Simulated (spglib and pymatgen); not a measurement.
Total pair distribution g(r) of the ideal crystal, all pairs weighted alike, broadened by a Gaussian of σ = 0.08 Å:

```
r (Å) | g(r)
      2.3 |  0.00
      2.4 |  0.01
      2.5 | ## 0.30
      2.6 | ############### 2.77
      2.7 | ############################## 5.44
      2.8 | ############## 2.60
      2.9 | #### 0.77
      3.0 | ### 0.58
      3.1 | ########## 1.86
      3.2 | ################ 2.87
      3.3 | ######## 1.43
      3.4 | # 0.19
      3.5 | ## 0.28
      3.6 | ####### 1.24
      3.7 | ####### 1.19
      3.8 | # 0.24
      3.9 |  0.01
      4.0 |  0.00
      4.1 |  0.00
      4.2 |  0.02
      4.3 | # 0.25
      4.4 | ### 0.63
      4.5 | ####### 1.29
      4.6 | ############# 2.28
      4.7 | ####### 1.27
      4.8 | ######## 1.54
      4.9 | ############# 2.40
      5.0 | ##### 0.89
      5.1 | ## 0.41
      5.2 | ######### 1.71
      5.3 | ########## 1.80
      5.4 | ## 0.41
      5.5 | ## 0.27
      5.6 | ####### 1.22
      5.7 | ######## 1.50
      5.8 | ### 0.60
      5.9 | # 0.10
      6.0 | ## 0.35
```

**Question.** To which candidate does the pair distribution belong?
(A) ZrGe, Pnma (No. 62), a = 7.0961 Å, b = 3.9151 Å, c = 5.4127 Å, α = β = γ = 90.00°
(B) Fe3Ge, Pm-3m (No. 221), a = b = c = 3.6605 Å, α = β = γ = 90.00°
(C) ZrSi, Cmcm (No. 63), a = 3.7714 Å, b = 9.9472 Å, c = 3.7568 Å, α = β = γ = 90.00°
(D) Zr2Fe, I4/mcm (No. 140), a = b = 6.2221 Å, c = 5.7492 Å, α = β = γ = 90.00°

**Answer.** D, Zr2Fe, I4/mcm (No. 140), a = b = 6.2221 Å, c = 5.7492 Å, α = β = γ = 90.00°

Other candidates: Fe3Ge, DFT-relaxed, Materials Project mp-20344; ZrSi, DFT-relaxed, Materials Project mp-11322; ZrGe, DFT-relaxed, Materials Project mp-1025513.

The structure is the DFT-relaxed one (GGA, GGA+U or r2SCAN) of Materials Project entry mp-1159. Analysis: spglib and pymatgen, 0.01 Å.
